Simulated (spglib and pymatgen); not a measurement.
A powder of Hf$_{4}$Co$_{4}$Si$_{7}$ is tetragonal.

Simulated powder pattern, Cu Kα1, λ = 1.54056 Å (kinematic, ideal powder, no thermal factors, no anomalous dispersion; the 18 strongest lines at most, above 1 %, up to 2θ = 90°):

```
2θ (°)  I/Imax (%)
------  ----------
9.79            28
19.64           14
21.99          9.2
27.50           24
30.91           40
34.02           31
35.90           15
37.30           10
39.59          100
39.90           22
41.25           10
42.43           23
42.50           46
63.49           10
67.00           22
67.16           28
81.02          8.8
82.50          8.9
```

Assign Miller indices and find the cell.

Centring I, a = 12.772 Å, b = 12.772 Å, c = 4.999 Å, α = 90.00°, β = 90.00°, γ = 90.00°. Lines: 9.79° (110), 19.64° (220), 21.99° (310), 27.50° (301), 30.91° (321), 34.02° (411), 35.90° (002), 37.30° (112), 39.59° (431)+(501), 39.90° (440), 41.25° (222), 42.43° (600), 42.50° (312), 63.49° (552)+(712), 67.00° (433)+(503), 67.16° (732), 81.02° (10 4 0), 82.50° (871). The structure behind the pattern has space group I4/mmm (No. 139); the lines alone need not fix it.

The structure is the DFT-relaxed one (GGA, GGA+U or r2SCAN) of Materials Project entry mp-976184. Analysis: spglib and pymatgen, 0.01 Å.
